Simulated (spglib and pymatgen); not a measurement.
K₂BaSnTe₄ in I-42m

```cif
data_Ba2K4Sn2Te8
_chemical_formula_sum 'K4 Ba2 Sn2 Te8'
_space_group_name_H-M_alt 'I-42m'
_space_group_IT_number 121
_space_group_name_Hall 'I -4 2'
_cell_length_a 8.61042
_cell_length_b 8.61042
_cell_length_c 8.49991
_cell_angle_alpha 90.000
_cell_angle_beta 90.000
_cell_angle_gamma 90.000
loop_
_atom_site_label
_atom_site_type_symbol
_atom_site_symmetry_multiplicity
_atom_site_Wyckoff_symbol
_atom_site_fract_x
_atom_site_fract_y
_atom_site_fract_z
_atom_site_occupancy
K1 K 4 c 0.00000 0.50000 0.00000 1
Ba1 Ba 2 b 0.00000 0.00000 0.50000 1
Sn1 Sn 2 a 0.00000 0.00000 0.00000 1
Te1 Te 8 i 0.18942 0.18942 0.19048 1
```

Q: Decompose the zone-centre vibrations into irreducible representations and say which are IR or Raman active.

A: Point group -42m, 8 atoms in the primitive cell, 24 modes. Γ = 2A1 + 2A2 + B1 + 5B2 + 7E. Acoustic: B2 + E. IR active: 4B2 + 6E. Raman active: 2A1 + B1 + 4B2 + 6E. Silent: 2A2. (Labels as in phonopy's character tables, standard setting.)

Q: State what symmetry allows for the dielectric, piezoelectric and elastic tensors.

A: 
| Item | Value |
|---|---|
| Point group | -42m |
| Centre of inversion | no |
| Chiral (Sohncke) group | no |
| Spontaneous polarisation | forbidden |
| Dielectric tensor | 2 independent; non-zero ε11, ε22, ε33 |
| Piezoelectric tensor | 2 independent; non-zero d14, d25, d36 |
| Elastic tensor | 6 independent; non-zero C11, C12, C13, C22, C23, C33, C44, C55, C66 |

(Cartesian frame: a along x, b in the xy plane; Voigt indices.)

Coordinates from mp-1223667 of the Materials Project (computed, not measured). Worked out with spglib and pymatgen to 0.01 Å.
